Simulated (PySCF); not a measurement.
Gas-phase reaction: 3 AlCH3 ⇌ 3 AlH + C3H6 (cyclic)

Method: PySCF energies plus ideal-gas RRHO corrections (1 bar). † marks an energy on the PBE0/def2-TZVP geometry and frequencies; other levels use their own. 6-31G* has spherical d functions here. All species are closed-shell singlets. AlCH3: computed as isolated molecules; such fragments, hydroxides, amides, oligomers or adducts are transient or little studied in the gas.

ωB97M-V/def2-TZVP† gives ΔH°(298 K) = 257 kJ.

Task: What do r2SCAN/def2-TZVP†, HF/6-31G*, LDA/def2-TZVP† give?

Result: r2SCAN/def2-TZVP†: 276 kJ; HF/6-31G*: 207 kJ; LDA/def2-TZVP†: 282 kJ. For scale, ΔH°(298 K) is 257 kJ at this level, 248 kJ at ωB97X-V/def2-TZVP†, and runs from 29 to 282 kJ over the 20 levels computed.
